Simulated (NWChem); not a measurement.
System: C$_{3}$H$_{7}$FSi; SMILES C=C(C)[SiH2]F

```xyz
12

C      0.8974     1.7707    -0.4202
C     -0.0052     0.8655    -0.0133
C     -1.4425     1.2127     0.2522
Si     0.5620    -0.8933     0.2473
F     -0.3268    -1.8932    -0.6871
H      0.6296     2.8246    -0.5687
H      1.9393     1.5026    -0.6238
H     -1.7185     0.9963     1.2982
H     -2.1145     0.6073    -0.3784
H     -1.6503     2.2757     0.0556
H      0.3408    -1.3371     1.6551
H      1.9935    -1.0346    -0.1398
```
Atoms are numbered in this order, from 1.

Program: NWChem. Structure relaxed at the PBE0/def2-SVP level. Not confirmed as a minimum by frequencies. GIAO values for the isolated, static molecule; σ is the absolute isotropic shielding, δ = σ(reference) − σ with the isolated reference molecule computed at the same levels (13C: tetramethylsilane, 1H: tetramethylsilane, 29Si: tetramethylsilane).

For level BHandHLYP/pcSseg-1:

```yaml
"δ C1 (ppm)": 140.6
"δ C3 (ppm)": 23.1
"δ Si4 (ppm)": -2.9
"δ H6 (ppm)": 5.96
"δ H7 (ppm)": 5.76
"δ H12 (ppm)": 4.72
```

Problem. Estimate the same quantities for level KT2/pcSseg-1.

Solution. The δ C1 (ppm) is 128.6. The δ C3 (ppm) is 24.7. The δ Si4 (ppm) comes out as 4.2 and the δ H6 (ppm) comes out as 5.84. The δ H7 (ppm) comes out as 5.62 and the δ H12 (ppm) is 5.11.
